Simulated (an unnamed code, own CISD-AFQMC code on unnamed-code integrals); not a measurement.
H2GeS, SMILES `[SH][GeH]` (lower singlet; H–S–Ge–H torsion 180°) (charge 0, multiplicity 1). This singlet lies 1.71 eV below the relaxed triplet at the level composite: frozen-core CCSD(T) with HF/cc-pVQZ and the correlation energy extrapolated as X^-3 from cc-pVTZ and cc-pVQZ, plus CCSDT(Q) minus CCSD(T) in cc-pVDZ // PBE0-D3(BJ)/def2-TZVP (unnamed code).

Cartesian coordinates (Å):
```xyz
4

S     -0.8413    -0.3994     0.5112
Ge     0.8254     0.4875    -0.6417
H     -1.8332     0.0731    -0.2641
H      1.8490    -0.1611     0.3946
```
Charge 0, spin multiplicity 1.

Frozen-core correlation energies in cc-pVDZ at a geometry from PBE0-D3(BJ)/def2-TZVP, on an HF energy of -2474.03514 Ha (<S^2> = 0.00). Wave-function levels are from the unnamed code, the walk from an own CISD-AFQMC code on the unnamed code integrals (time step 0.005/Ha, trial state from CCSD amplitudes, largest double 0.07).

```csv
level,correlation energy (mHa)
MP2,-231.6
CCSD,-265.2
CCSD(T),-274.0
CCSDT(Q),-275.5
```

**Question.** What correlation energy does phaseless AFQMC give, and where does it lie among these levels?

**Answer.** -275.2 ± 0.3 mHa (one standard error). AFQMC minus each level: MP2 -43.6 mHa, CCSD -10.0 mHa, CCSD(T) -1.2 mHa, CCSDT(Q) +0.3 mHa.
